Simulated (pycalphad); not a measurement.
**Effect of Sn content in Al-Sn**

CALPHAD calculation (pycalphad, COST 507 light-alloy database (1999)), 1 atm. These are 1990s assessments: newer ones move some temperatures and phases. Phase fractions are per mole of atoms.

```tsv
alloy	liquidus (K)	first solid	solidus (K)	phases at 350 K
Al-30.5Sn (at.%)	863	FCC_A1	502	FCC_A1 0.69, BCT_A5 0.31
Al-61Sn (at.%)	819	FCC_A1	502	BCT_A5 0.61, FCC_A1 0.39
Al-91.5Sn (at.%)	638	FCC_A1	502	BCT_A5 0.92, FCC_A1 0.08
```

FCC_A1 is fcc; BCT_A5 is bct (Sn).
